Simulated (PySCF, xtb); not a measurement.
SiF3Cl, SMILES F[Si](F)(F)Cl.

Geometry: B3LYP-D3(BJ)/def2-SVP.

The numbers are results of IEF-PCM-ωB97X/def2-SVP (PySCF 2.14.0), not measurements.

The values are the electrostatic part of the solvation free energy, E(continuum) − E(gas) at the gas-phase geometry, in a cavity of scaled van der Waals radii (PySCF's table); cavitation and dispersion terms are not included. In vacuum the orbital gap is 15.48 eV. The dipole moment in vacuum is 0.63 D.

Computed values in water (ε = 78.36), cyclohexanone (ε = 15.62), ethylethanoate (ε = 5.99):
| solvent | ε | ΔG(elec) (kcal/mol) | dipole (D) | gap (eV) |
|---|---|---|---|---|
| water | 78.36 | -1.5 | 0.70 | 15.44 |
| cyclohexanone | 15.62 | -1.3 | 0.70 | 15.45 |
| ethylethanoate | 5.99 | -1.1 | 0.69 | 15.45 |

For comparison, GFN2-xTB/ALPB(water) (xtb, at the GFN2-xTB geometry, all terms of that model) gives 2.3 kcal/mol.
